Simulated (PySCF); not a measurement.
Gas-phase reaction: SiH₄ + 4 SiOCl₂ + 3 Cl₂ → 4 SiCl₃OH + SiCl₂

Method: PySCF energies plus ideal-gas RRHO corrections (1 bar). † marks an energy on the PBE0/def2-TZVP geometry and frequencies; other levels use their own. MP2 freezes the core. 6-31G* has spherical d functions here. All species are closed-shell singlets. B3LYP is the form with VWN-RPA correlation. SiOCl₂, SiCl₃OH: computed as isolated molecules; such fragments, hydroxides, amides, oligomers or adducts are transient or little studied in the gas. MP2 isn't extrapolated to the basis-set limit; its ΔH°(298 K) is -1745.0 kJ in def2-SVP and -1721.6 kJ in def2-TZVPP. The harmonic model lacks anharmonicity and excited electronic states, which grow with temperature; levels with a mode under 35 cm⁻¹ are left out. Internal rotation in SiCl₃OH is treated as a harmonic vibration of one conformer, which makes the entropy rough.

| level | ΔE electronic, kJ | ΔH°(298 K), kJ | ΔS°(298 K), J/K | ΔG°(1200 K), kJ |
|---|---|---|---|---|
| B3LYP/6-31G* | -1618 | -1577 | -394 | -1132 |
| B3LYP/def2-TZVP† | -1608 | -1564 | -389 | -1127 |
| BLYP/def2-TZVP† | -1472 | -1429 | -389 | -992 |
| M06-2X/def2-TZVP† | -1788 | -1745 | -389 | -1308 |
| MP2/def2-SVP† | -1788 | -1745 | -389 | -1308 |
| PBE0/def2-QZVP† | -1722 | -1679 | -389 | -1242 |
| r2SCAN/def2-TZVP† | -1713 | -1670 | -389 | -1233 |
| LDA/def2-TZVP† | -1744 | -1700 | -389 | -1263 |
ΔH° is lowest at MP2/def2-SVP† and highest at BLYP/def2-TZVP†. No reference value is set beside these.
